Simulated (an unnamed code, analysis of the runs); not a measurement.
# A single-molecule junction: 2,6-anthraquinone with amine ends, between Au (111) faces with adatoms

Aim: how well does this molecule conduct, and through which levels?

Method: DFT PBE, plane waves, PAW; relaxation of a junction, electrodes held but for their tips, in the first sound run; inputs show where later runs differ, in the unnamed code.

Most raw output is cut from this account.

**1. The starting structure**

The cell holds 102 atoms: 74 Au, 2 N, 14 C, 2 O and 10 H. Its edges and angles: a = 8.825 Å, b = 8.825 Å, c = 33.003 Å, α = 90.0°, β = 90.0°, γ = 60.0°. Electrodes: Au (111) 3x3 face with an adatom; the apex atoms were set 11.723 Å apart; the free molecule is Nc1ccc2c(c1)C(=O)c1ccc(N)cc1C2=O. Regions: lower lead, 37 atoms (37 Au); bridge, 28 atoms (2 N, 14 C, 2 O and 10 H); upper lead, 37 atoms (37 Au). The structure is stacked along c, and the current runs across the ab planes.

**2. Relaxing the junction**

The bridge and the electrodes' tips relax, while 72 atoms stay at the lead's spacing, so that the ends still repeat as a lead.

File input.yaml:

```yaml
crystal:
  lattice:
    - [8.8246926292, 0.0, 0.0]
    - [4.4123463146, 7.6424079975, 0.0]
    - [0.0, 0.0, 33.0026519746]
  atoms:
    - { symbol: Au, position: [0.722222222, 0.722222222, 0.0] }
    - { symbol: Au, position: [0.722222222, 0.055555556, 0.0] }
    - { symbol: Au, position: [0.722222222, 0.388888889, 0.0] }
    - { symbol: Au, position: [0.055555556, 0.722222222, 0.0] }
    - { symbol: Au, position: [0.055555556, 0.055555556, 0.0] }
    - { symbol: Au, position: [0.055555556, 0.388888889, 0.0] }
    - { symbol: Au, position: [0.388888889, 0.722222222, 0.0] }
    - { symbol: Au, position: [0.388888889, 0.055555556, 0.0] }
    - { symbol: Au, position: [0.388888889, 0.388888889, 0.0] }
    - { symbol: Au, position: [0.833333333, 0.833333333, 0.072775276] }
    - { symbol: Au, position: [0.833333333, 0.166666667, 0.072775276] }
    - { symbol: Au, position: [0.833333333, 0.5, 0.072775276] }
    - { symbol: Au, position: [0.166666667, 0.833333333, 0.072775276] }
    - { symbol: Au, position: [0.166666667, 0.166666667, 0.072775276] }
    - { symbol: Au, position: [0.166666667, 0.5, 0.072775276] }
    - { symbol: Au, position: [0.5, 0.833333333, 0.072775276] }
    - { symbol: Au, position: [0.5, 0.166666667, 0.072775276] }
    - { symbol: Au, position: [0.5, 0.5, 0.072775276] }
    - { symbol: Au, position: [0.944444444, 0.944444444, 0.145550553] }
    - { symbol: Au, position: [0.944444444, 0.277777778, 0.145550553] }
    - { symbol: Au, position: [0.944444444, 0.611111111, 0.145550553] }
    - { symbol: Au, position: [0.277777778, 0.944444444, 0.145550553] }
    - { symbol: Au, position: [0.277777778, 0.277777778, 0.145550553] }
    - { symbol: Au, position: [0.277777778, 0.611111111, 0.145550553] }
    - { symbol: Au, position: [0.611111111, 0.944444444, 0.145550553] }
    - { symbol: Au, position: [0.611111111, 0.277777778, 0.145550553] }
    - { symbol: Au, position: [0.611111111, 0.611111111, 0.145550553] }
    - { symbol: Au, position: [0.055555556, 0.055555556, 0.218325829] }
    - { symbol: Au, position: [0.055555556, 0.388888889, 0.218325829] }
    - { symbol: Au, position: [0.055555556, 0.722222222, 0.218325829] }
[... 7 lines left out ...]
    - { symbol: "N", position: [0.516198637, 0.27599714, 0.320023967] }
    - { symbol: C, position: [0.469180909, 0.342014986, 0.359331953] }
    - { symbol: C, position: [0.292799979, 0.439464836, 0.370226957] }
    - { symbol: C, position: [0.24330811, 0.51999163, 0.408178654] }
    - { symbol: C, position: [0.370726615, 0.507982496, 0.435253309] }
    - { symbol: C, position: [0.31782803, 0.593956904, 0.475234052] }
    - { symbol: O, position: [0.163140962, 0.673968647, 0.484991076] }
    - { symbol: C, position: [0.453702231, 0.582721904, 0.503189029] }
    - { symbol: C, position: [0.405077763, 0.663066447, 0.541326469] }
    - { symbol: C, position: [0.530817515, 0.65798726, 0.567892966] }
    - { symbol: C, position: [0.707198453, 0.560538008, 0.556997891] }
    - { symbol: C, position: [0.756690314, 0.480012002, 0.519046106] }
    - { symbol: C, position: [0.629271704, 0.492021149, 0.491971455] }
    - { symbol: C, position: [0.682170227, 0.40604688, 0.4519907] }
    - { symbol: O, position: [0.8368573, 0.326035345, 0.442233648] }
    - { symbol: C, position: [0.546296183, 0.417281159, 0.424035805] }
    - { symbol: C, position: [0.594920713, 0.336935998, 0.385898429] }
    - { symbol: "N", position: [0.483799916, 0.724004098, 0.607201027] }
    - { symbol: H, position: [0.430301945, 0.24775887, 0.306283049] }
    - { symbol: H, position: [0.642031559, 0.177482434, 0.317152334] }
    - { symbol: H, position: [0.191712922, 0.453803157, 0.349144424] }
    - { symbol: H, position: [0.105293667, 0.593301414, 0.416244196] }
    - { symbol: H, position: [0.267956156, 0.730091297, 0.550225244] }
    - { symbol: H, position: [0.808285576, 0.546199608, 0.578080455] }
    - { symbol: H, position: [0.894704292, 0.406704292, 0.510980363] }
    - { symbol: H, position: [0.732042106, 0.269911344, 0.376999635] }
    - { symbol: H, position: [0.569696358, 0.752242554, 0.620941979] }
    - { symbol: H, position: [0.357966846, 0.822518188, 0.610072788] }
[... 29 lines left out ...]
    - { symbol: Au, position: [0.611111111, 0.944444444, 0.927224724] }
    - { symbol: Au, position: [0.611111111, 0.277777778, 0.927224724] }
    - { symbol: Au, position: [0.944444444, 0.611111111, 0.927224724] }
    - { symbol: Au, position: [0.944444444, 0.944444444, 0.927224724] }
    - { symbol: Au, position: [0.944444444, 0.277777778, 0.927224724] }
    - { symbol: Au, position: [0.277777778, 0.611111111, 0.927224724] }
    - { symbol: Au, position: [0.277777778, 0.944444444, 0.927224724] }
    - { symbol: Au, position: [0.277777778, 0.277777778, 0.927224724] }
kpoints:
  mp_grid: { grid: [2, 2, 1] }
scf:
  occupations: { method: fermi_dirac, width: 0.1 }
hamiltonian:
  xc: pbe
relax:
  constraints:
    - { sites: [0, 1, 2, 3, 4, 5, 6, 7, 8, 9, 10, 11, 12, 13, 14, 15, 16, 17, 18, 19, 20, 21, 22, 23, 24, 25, 26, 27, 28, 29, 30, 31, 32, 33, 34, 35, 66, 67, 68, 69, 70, 71, 72, 73, 74, 75, 76, 77, 78, 79, 80, 81, 82, 83, 84, 85, 86, 87, 88, 89, 90, 91, 92, 93, 94, 95, 96, 97, 98, 99, 100, 101] }
  f_tol: 0.05
  max_steps: 35
```

The run is started by

```
> dft run input.yaml --threads 16 --pin off --max-ram 61440MiB --backend cuda --events-out ev --progress --plain --runs-dir out --max-vram 78GiB
```

The job ended after 31 s (1 × NVIDIA GB200 with 16 threads of Arm Neoverse V2, shared host; peak memory 2 GiB; 96 s of CPU time).

Step by step:

```tsv
step	energy less that of the first step (eV)	largest force component (eV/Å)
1	0.0000	1.3217
2	-0.2913	0.6546
3	-0.3900	0.1594
4	-0.4021	0.1539
5	-0.4207	0.1054
6	-0.4369	0.1396
7	-0.4522	0.2835
8	-0.4664	0.3779
9	-0.4816	0.3060
10	-0.4947	0.2147
11	-0.4995	0.1592
12	-0.5025	0.0816
13	-0.5042	0.0262
```

The atoms that moved most (Å):

```tsv
atom	dx	dy	dz	length
H59	-0.202	-1.213	0.359	1.281
H62	0.202	1.213	-0.359	1.281
H58	-0.037	-1.104	0.289	1.141
H61	0.037	1.104	-0.289	1.141
O44	-0.285	-0.819	0.256	0.904
O52	0.285	0.819	-0.256	0.904
C41	-0.096	-0.840	0.232	0.877
C49	0.096	0.840	-0.232	0.877
```

Numbers from this step:

```yaml
energy_at_zero_smearing: -978614.3006 eV
```

The largest force component on a free atom ends at 0.026 eV/Å, under the limit of 0.05. The apex atoms end 11.95 Å apart, and their nearest bridge atoms lie at 2.35 Å (Au–N) and 2.35 Å (Au–N).

**3. The open system**

This step: DFT PBE, plane waves, PAW; transmission of a junction between electrodes (unnamed code).

The cell is now read as a scatterer between two semi-infinite leads, named by two sites one period apart. The scattering states in its self-consistent potential are matched to the leads' states at each energy. A mesh across the current samples the surface zone of the faces.

File input.yaml:

```yaml
crystal:
  lattice:
    - [8.8246926292, 0.0, 0.0]
    - [4.4123463146, 7.6424079975, 0.0]
    - [0.0, 0.0, 33.0026519746]
  atoms:
    - { symbol: Au, position: [0.722222222, 0.722222222, 1.77e-08] }
    - { symbol: Au, position: [0.722222222, 0.055555556, 1.77e-08] }
    - { symbol: Au, position: [0.722222222, 0.388888889, 1.77e-08] }
    - { symbol: Au, position: [0.055555556, 0.722222222, 1.77e-08] }
    - { symbol: Au, position: [0.055555556, 0.055555556, 1.77e-08] }
    - { symbol: Au, position: [0.055555556, 0.388888889, 1.77e-08] }
    - { symbol: Au, position: [0.388888889, 0.722222222, 1.77e-08] }
    - { symbol: Au, position: [0.388888889, 0.055555556, 1.77e-08] }
    - { symbol: Au, position: [0.388888889, 0.388888889, 1.77e-08] }
    - { symbol: Au, position: [0.833333333, 0.833333333, 0.0727752942] }
    - { symbol: Au, position: [0.833333333, 0.166666667, 0.0727752942] }
    - { symbol: Au, position: [0.833333333, 0.5, 0.0727752942] }
    - { symbol: Au, position: [0.166666667, 0.833333333, 0.0727752942] }
    - { symbol: Au, position: [0.166666667, 0.166666667, 0.0727752942] }
    - { symbol: Au, position: [0.166666667, 0.5, 0.0727752942] }
    - { symbol: Au, position: [0.5, 0.833333333, 0.0727752942] }
    - { symbol: Au, position: [0.5, 0.166666667, 0.0727752942] }
    - { symbol: Au, position: [0.5, 0.5, 0.0727752942] }
    - { symbol: Au, position: [0.944444444, 0.944444444, 0.1455505707] }
    - { symbol: Au, position: [0.944444444, 0.277777778, 0.1455505707] }
    - { symbol: Au, position: [0.944444444, 0.611111111, 0.1455505707] }
    - { symbol: Au, position: [0.277777778, 0.944444444, 0.1455505707] }
    - { symbol: Au, position: [0.277777778, 0.277777778, 0.1455505707] }
    - { symbol: Au, position: [0.277777778, 0.611111111, 0.1455505707] }
    - { symbol: Au, position: [0.611111111, 0.944444444, 0.1455505707] }
    - { symbol: Au, position: [0.611111111, 0.277777778, 0.1455505707] }
    - { symbol: Au, position: [0.611111111, 0.611111111, 0.1455505707] }
    - { symbol: Au, position: [0.055555556, 0.055555556, 0.2183258472] }
    - { symbol: Au, position: [0.055555556, 0.388888889, 0.2183258472] }
    - { symbol: Au, position: [0.055555556, 0.722222222, 0.2183258472] }
[... 7 lines left out ...]
    - { symbol: "N", position: [0.5544704403, 0.2590802412, 0.3217079386] }
    - { symbol: C, position: [0.5046218901, 0.3096668694, 0.3622573527] }
    - { symbol: C, position: [0.3425854829, 0.3393024507, 0.3768964785] }
    - { symbol: C, position: [0.287367337, 0.4100293804, 0.4152224546] }
    - { symbol: C, position: [0.3916920141, 0.4530510575, 0.4392388324] }
    - { symbol: C, position: [0.3270994658, 0.5358754948, 0.4790746866] }
    - { symbol: O, position: [0.1844053939, 0.5668610171, 0.4927456492] }
    - { symbol: C, position: [0.4438634087, 0.580815528, 0.5026507434] }
    - { symbol: C, position: [0.387956551, 0.6536240625, 0.540820072] }
    - { symbol: C, position: [0.4953781099, 0.6903331306, 0.5649674067] }
    - { symbol: C, position: [0.6574145171, 0.6606975493, 0.5503282809] }
    - { symbol: C, position: [0.712632663, 0.5899706196, 0.5120023048] }
    - { symbol: C, position: [0.6083079859, 0.5469489425, 0.487985927] }
    - { symbol: C, position: [0.6729005342, 0.4641245052, 0.4481500728] }
    - { symbol: O, position: [0.8155946061, 0.4331389829, 0.4344791102] }
    - { symbol: C, position: [0.5561365913, 0.419184472, 0.424574016] }
    - { symbol: C, position: [0.612043449, 0.3463759375, 0.3864046874] }
    - { symbol: "N", position: [0.4455295597, 0.7409197588, 0.6055168208] }
    - { symbol: H, position: [0.4885556077, 0.2071403925, 0.3071678764] }
    - { symbol: H, position: [0.6858803613, 0.1809000781, 0.3172172077] }
    - { symbol: H, position: [0.2596905306, 0.3094017516, 0.3579036646] }
    - { symbol: H, position: [0.1617701323, 0.4345693495, 0.4271102056] }
    - { symbol: H, position: [0.2621228908, 0.6750342985, 0.5518013643] }
    - { symbol: H, position: [0.7403094694, 0.6905982484, 0.5693210947] }
    - { symbol: H, position: [0.8382298677, 0.5654306505, 0.5001145538] }
    - { symbol: H, position: [0.7378771092, 0.3249657015, 0.3754233951] }
    - { symbol: H, position: [0.5114443923, 0.7928596075, 0.6200568829] }
    - { symbol: H, position: [0.3141196387, 0.8190999219, 0.6100075517] }
[... 29 lines left out ...]
    - { symbol: Au, position: [0.611111111, 0.944444444, 0.9272247417] }
    - { symbol: Au, position: [0.611111111, 0.277777778, 0.9272247417] }
    - { symbol: Au, position: [0.944444444, 0.611111111, 0.9272247417] }
    - { symbol: Au, position: [0.944444444, 0.944444444, 0.9272247417] }
    - { symbol: Au, position: [0.944444444, 0.277777778, 0.9272247417] }
    - { symbol: Au, position: [0.277777778, 0.611111111, 0.9272247417] }
    - { symbol: Au, position: [0.277777778, 0.944444444, 0.9272247417] }
    - { symbol: Au, position: [0.277777778, 0.277777778, 0.9272247417] }
kpoints:
  mp_grid: { grid: [4, 4, 1] }
scf:
  occupations: { method: fermi_dirac, width: 0.1 }
hamiltonian:
  xc: pbe
output:
  transmission:
    leads: [[93, 0]]
    e_range: [-1.54, 1.54]
    de: 0.035
    kmesh: [6, 6]
  dos: { projected: true, e_range: [-5, 4] }
  write_potential: true
  write_density: true
  volumetric_format: npy
  elf: true
```

Run time: 13 min. Hardware: 1 × NVIDIA GB200 with 16 threads; peak memory 33 GiB; 2 h of CPU time.

Numbers from this step:

```
energy at zero smearing                                      : -978616.5689 eV
transmission at the energy nearest the Fermi level, one spin : 2.81e-4
step of the lead's Hamiltonian                               : 30.6 meV
conductance of the junction                                  : 2.92e-4 G₀
conductance of the bulk lead, a 3×3 cell, mean over the mesh : 7.240 G₀
channels of the bulk lead, one spin, mean over the mesh      : 7.25
```

Transmission, one spin against energy, zero at the Fermi level:

energy (eV), log10 transmission, one spin and a bar from the least value:
```
    -1.54       -0.7 #########################
    -1.47       -0.6 ##########################
    -1.44       -0.5 ##########################
    -1.36       -0.6 ##########################
    -1.29       -0.9 #######################
    -1.19       -1.5 ##################
    -1.12       -1.7 ################
    -1.05       -2.0 ##############
    -0.94       -2.2 ############
    -0.88       -2.4 ##########
    -0.81       -2.5 #########
    -0.70       -2.8 #######
    -0.63       -2.9 ######
    -0.53       -3.0 #####
    -0.46       -3.1 ####
    -0.39       -3.2 ###
    -0.28       -3.4 ##
    -0.21       -3.3 ###
    -0.14       -3.5 #
    -0.04       -3.6 
     0.00       -3.6 
     0.04       -3.5 
     0.14       -3.4 ##
     0.21       -3.2 ###
     0.28       -3.0 #####
     0.39       -2.6 ########
     0.46       -2.3 ###########
     0.53       -1.9 ##############
     0.63       -0.7 #########################
     0.67       -0.1 ##############################
     0.70       -0.5 ##########################
     0.81       -1.6 #################
     0.88       -1.9 ###############
     0.94       -2.0 ##############
     1.05       -2.1 #############
     1.12       -2.1 #############
     1.19       -2.0 #############
     1.29       -1.9 ###############
     1.36       -1.7 ################
     1.47       -1.2 #####################
     1.54       -0.6 ##########################
```

Table of open channels of the lead, one spin by energy, zero at the Fermi level:

energy (eV), open channels of the lead, one spin and a bar from the least value:
```
    -1.54       4.86 ##
    -1.44       4.69 
    -1.33       5.19 #####
    -1.23       5.53 ########
    -1.12       5.53 ########
    -1.01       6.03 ############
    -0.91       6.03 ############
    -0.81       6.03 ############
    -0.70       6.03 ############
    -0.59       6.08 #############
    -0.49       6.42 ################
    -0.39       6.42 ################
    -0.28       7.42 #########################
    -0.17       7.25 ########################
    -0.07       7.25 ########################
     0.00       7.25 ########################
     0.07       7.25 ########################
     0.17       7.25 ########################
     0.28       7.25 ########################
     0.39       7.25 ########################
     0.49       7.25 ########################
     0.59       7.75 ############################
     0.70       7.92 ##############################
     0.81       7.92 ##############################
     0.91       7.92 ##############################
     1.01       7.92 ##############################
     1.12       7.83 #############################
     1.23       7.83 #############################
     1.33       7.50 ##########################
     1.44       7.83 #############################
     1.54       7.83 #############################
```

Transmission over wavevector across the current, first component and second component. At 0.0000 eV from the Fermi level, one spin.

Ten even steps from '0' (1.36 × 1e-4) to '9' (3.92 × 1e-4):
```
855578
976009
980008
990067
887555
554445
```
Columns: wavevector across the current, first component (fraction of b1) from -0.5 to 0.333; rows upwards: second component (fraction of b2) from -0.5 to 0.333.

The planar mean of the electrostatic potential energy, less the Fermi level oscillates, so the rows of the table below give means over windows of 2 Å about each position, cut where the curve ends. Its maxima inside the range that stand out by 2 % of the span (Å: eV): 1.3: 0.636, 3.5: 0.803, 5.9: 0.547, 8.7: 2.80, 11.1: 3.26, 13.2: 2.96, 15.3: 3.05, 17.3: 2.95, 19.4: 3.34, 21.9: 2.74, 24.6: 0.920, 27.0: 0.936, 29.3: 0.844, 31.8: 0.905. Its minima: 2.3: -16.1, 4.8: -16.2, 7.2: -16.0, 9.4: 2.14, 12.5: 1.20, 14.2: 0.328, 16.3: 0.349, 18.3: 1.26, 21.1: 2.13, 23.5: -15.9, 25.7: -15.9, 28.3: -15.9, 30.5: -16.1.

Table of planar mean of the electrostatic potential energy, less the Fermi level by z; means over each step:

```tsv
z (Å)	planar mean of the electrostatic potential energy, less the Fermi level (eV)
0	-9.46
2	-8.55
4	-7.03
6	-6.28
8	-5.16
10	2.32
12	2.18
14	1.54
16	1.56
18	2.05
20	2.57
22	-0.170
24	-7.64
26	-9.18
28	-9.21
30	-7.78
32	-5.81
```

By hand: the program gives 3.3494 × 10^10 S/m² over the cell's cross-section of 67.44 Å² = 6.744 × 10^-19 m², so one cell conducts 2.259 × 10^-8 S. Divided by G0 = 2e²/h = 7.748 × 10^-5 S this is 2.9e-4 G0, a resistance of 44269 kΩ.

The conductance is 2.9e-4 G₀. The value hangs on where a semilocal functional puts the molecule's levels, which is known only roughly. The lead's Hamiltonian steps by 30.6 meV, which the program calls too much for a lead. The largest term of the program's error estimate is 342 %, from band edges of the leads and from resonances.

**4. Landauer integrals**

This step: Landauer integrals over the computed T(E), interpolated linearly between its energies (analysis of the runs above).

Conductance and thermopower are moments of T(E) over the thermal window; sliding the window along E stands for a gate that leaves T(E) rigid.

Numbers from this step:

```
conductance at 300 K, interpolated from T(E) : 2.92e-4 G₀
thermopower at 300 K                         : -10.12 μV/K
Lorenz number over L0                        : 1.132
```

T(E) held rigid; rough near sharp steps of T(E). Conductance at 300 K against shift of the leads' level:

```tsv
shift of the leads' level (eV)	conductance at 300 K (G₀)
-1.200	0.0461
-1.150	0.0277
-1.100	0.0175
-1.050	0.0117
-1.000	0.00829
-0.900	0.00471
-0.850	0.00365
-0.800	0.00287
-0.750	0.00227
-0.700	0.00183
-0.650	0.00152
-0.600	0.00129
-0.550	0.00107
0.300	0.00127
0.350	0.00196
0.450	0.00623
0.500	0.0152
0.550	0.0476
0.600	0.156
0.650	0.336
0.700	0.3
0.750	0.128
0.800	0.0457
0.850	0.0212
0.900	0.0134
1.000	0.00891
1.050	0.00832
1.100	0.00826
1.150	0.00868
1.200	0.00964
```

T(E) held rigid; rough near sharp steps of T(E). Thermopower at 300 K against shift of the leads' level:

```tsv
shift of the leads' level (eV)	thermopower at 300 K (μV/K)
-1.200	81.7
-1.150	75.9
-1.100	67.1
-1.050	57.9
-1.000	49.2
-0.900	39.2
-0.850	37.1
-0.800	35.2
-0.750	33.4
-0.700	30
-0.650	26.1
-0.600	25.5
-0.550	27.9
0.300	-62.5
0.350	-76.8
0.450	-152
0.500	-200
0.550	-200
0.600	-136
0.650	-39.5
0.700	61.3
0.750	141
0.800	160
0.850	114
0.900	63.7
1.000	16.7
1.050	5.78
1.100	-3.22
1.150	-11.7
1.200	-20.2
```

[end of part 1 of 2]

[Logs are printed without paths, hosts, clocks, repeated set-up lines and the standing remarks that a program may print on its own settings, such as how far it seeks lower states.]

[Hosts, paths, dates, database ids (printed as entryN), source tags and the programs' standing remarks are cut or masked in the printed files.]
